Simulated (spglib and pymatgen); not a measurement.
## K$_{5}$Pb$_{24}$: one structure

```
CELL_PARAMETERS angstrom
     -6.22778     6.22778     6.22778
      6.22778    -6.22778     6.22778
      6.22778     6.22778    -6.22778
ATOMIC_POSITIONS crystal
  K  0.00000 0.36312 0.00000
  K  0.63688 0.63688 0.63688
  K  0.36312 0.00000 0.00000
  K  0.00000 0.00000 0.36312
  K  0.00000 0.00000 0.00000
  Pb 0.80898 0.19951 0.19951
  Pb 0.80049 0.00000 0.60947
  Pb 0.00000 0.60947 0.80049
  Pb 0.39053 0.19102 0.39053
  Pb 0.19102 0.39053 0.39053
  Pb 0.19951 0.80898 0.19951
  Pb 0.00000 0.80049 0.60947
  Pb 0.60947 0.00000 0.80049
  Pb 0.60947 0.80049 0.00000
  Pb 0.39053 0.39053 0.19102
  Pb 0.19951 0.19951 0.80898
  Pb 0.80049 0.60947 0.00000
  Pb 0.72098 0.40079 0.40079
  Pb 0.59921 0.00000 0.32019
  Pb 0.00000 0.32019 0.59921
  Pb 0.67981 0.27902 0.67981
  Pb 0.27902 0.67981 0.67981
  Pb 0.40079 0.72098 0.40079
  Pb 0.00000 0.59921 0.32019
  Pb 0.32019 0.00000 0.59921
  Pb 0.32019 0.59921 0.00000
  Pb 0.67981 0.67981 0.27902
  Pb 0.40079 0.40079 0.72098
  Pb 0.59921 0.32019 0.00000
```

### Question
Give it as an XYZ file.

### Answer

```xyz
29
Lattice="-6.2278 6.2278 6.2278 6.2278 -6.2278 6.2278 6.2278 6.2278 -6.2278" Properties=species:S:1:pos:R:3 pbc="T T T"
K      2.2614    -2.2614     2.2614
K      3.9663     3.9663     3.9663
K     -2.2614     2.2614     2.2614
K      2.2614     2.2614    -2.2614
K      0.0000     0.0000     0.0000
Pb    -2.5531     5.0381     5.0381
Pb    -1.1896     8.7809     1.1896
Pb     8.7809     1.1896    -1.1896
Pb     1.1896     3.6746     1.1896
Pb     3.6746     1.1896     1.1896
Pb     5.0381    -2.5531     5.0381
Pb     8.7809    -1.1896     1.1896
Pb     1.1896     8.7809    -1.1896
Pb     1.1896    -1.1896     8.7809
Pb     1.1896     1.1896     3.6746
Pb     5.0381     5.0381    -2.5531
Pb    -1.1896     1.1896     8.7809
Pb     0.5020     4.4901     4.4901
Pb    -1.7377     5.7258     1.7377
Pb     5.7258     1.7377    -1.7377
Pb     1.7377     6.7297     1.7377
Pb     6.7297     1.7377     1.7377
Pb     4.4901     0.5020     4.4901
Pb     5.7258    -1.7377     1.7377
Pb     1.7377     5.7258    -1.7377
Pb     1.7377    -1.7377     5.7258
Pb     1.7377     1.7377     6.7297
Pb     4.4901     4.4901     0.5020
Pb    -1.7377     1.7377     5.7258
```

Structure: Materials Project mp-21613, relaxed with DFT. (spglib and pymatgen; tolerance 0.01 Å.)
